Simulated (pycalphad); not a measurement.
**Effect of Mg content in Li-Mg**

CALPHAD calculation (pycalphad, COST 507 light-alloy database (1999)), 1 atm. These are 1990s assessments: newer ones move some temperatures and phases. Amounts are mole fractions of atoms.

```csv
alloy,liquidus (°C),first solid,solidus (°C),phases at 202 °C
Li-19.78Mg (at.%),…,BCC_A2,…,BCC_A2 1.00
Li-39.55Mg (at.%),478,BCC_A2,390,BCC_A2 1.00
Li-79.1Mg (at.%),598,HCP_A3,592,"HCP_A3 0.74, BCC_A2 0.26"
```

### Question
What belongs in the gaps?

### Answer

- Li-19.78Mg (at.%), liquidus (°C): 322
- Li-19.78Mg (at.%), solidus (°C): 250

BCC_A2 is bcc; HCP_A3 is hcp.
